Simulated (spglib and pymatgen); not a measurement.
## Cs2NaNdF6 in Fm-3m

Space group Fm-3m (No. 225); a = b = c = 9.158 Å, α = β = γ = 90.00°

```tsv
atom	site	symmetry	x	y	z
Cs	8c	-43m	0.2500	0.2500	0.2500
Na	4b	m-3m	0.5000	0.5000	0.5000
Nd	4a	m-3m	0.0000	0.0000	0.0000
F	24e	4m.m	0.0000	0.0000	0.2485
```

Question: What layers does a cut along (001) meet, and what is the surface unit cell?

Answer: Surface mesh 6.476 Å × 6.476 Å, angle 90.0°, area 41.93 Å². The stacking repeats (up to a lateral shift) every 4.579 Å. Layers (atoms within 0.1 Å grouped), per mesh:

```json
[
 {"layer": "1", "height (Å)": "0.01", "atoms": "F2 Cs2", "formal charge": "0", "gap to next (Å)": "2.29"},
 {"layer": "2", "height (Å)": "2.30", "atoms": "F4 Na Nd", "formal charge": "0", "gap to next (Å)": "2.29"}
]
```

With formal charges Cs +1, Na +1, Nd +3, F -1: every layer is neutral, Tasker type I (non-polar).

The structure is the DFT-relaxed one (GGA, GGA+U or r2SCAN) of Materials Project entry mp-1110981. By spglib and pymatgen, symprec 0.01 Å.
